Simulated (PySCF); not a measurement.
Gas-phase reaction: 2 SnF4 + 3 Cl2 → 2 SnCl3 + 4 F2

Method: PySCF energies (xtb for GFN2) plus ideal-gas RRHO corrections (1 bar). † marks an energy on the PBE0/def2-TZVP geometry and frequencies; other levels use their own. MP2 freezes the core. Open shells (unrestricted): SnCl3 (multiplicity 2); the rest are closed-shell singlets. GFN2 has no spin-polarisation term. B3LYP is the form with VWN-RPA correlation. Sn: scalar-relativistic def2 core potential, no spin-orbit coupling. SnCl3: computed as isolated molecules; such fragments, hydroxides, amides, oligomers or adducts are transient or little studied in the gas. MP2 isn't extrapolated to the basis-set limit; its ΔH°(298 K) is 1564.5 kJ in def2-SVP and 1672.7 kJ in def2-TZVPP. The harmonic model lacks anharmonicity and excited electronic states, which grow with temperature; levels with a mode under 35 cm⁻¹ are left out. Soft modes under 120 cm⁻¹ make the harmonic entropy rough for SnCl3.

ΔH° and ΔS° at 298 K: B3LYP/def2-TZVP† 1550 kJ, 193 J/K; BLYP/def2-TZVP† 1487 kJ, 193 J/K; GFN2-xTB 928 kJ, 145 J/K; HF/def2-TZVP† 1668 kJ, 193 J/K; M06-2X/def2-TZVP† 1655 kJ, 193 J/K; MP2/def2-SVP† 1564 kJ, 193 J/K.

Q: With the heat capacities included, give log10 K (1 bar) at 500, 600, 800, 1200, 2500 K from B3LYP/def2-TZVP†, BLYP/def2-TZVP†, GFN2-xTB, HF/def2-TZVP†, M06-2X/def2-TZVP†, MP2/def2-SVP†.

A: 
```
T (K)  B3LYP/def2-TZVP†  BLYP/def2-TZVP†  GFN2-xTB  HF/def2-TZVP†  M06-2X/def2-TZVP†  MP2/def2-SVP†
-----  ----------------  ---------------  --------  -------------  -----------------  -------------
500              -151.9           -145.3     -89.5         -164.2             -162.8         -153.4
600              -124.9           -119.4     -73.4         -135.2             -134.0         -126.2
800               -91.3            -87.2     -53.3          -99.0              -98.1          -92.2
1200              -57.7            -54.9     -33.3          -62.8              -62.2          -58.3
2500              -23.0            -21.6     -12.7          -25.4              -25.1          -23.3
```
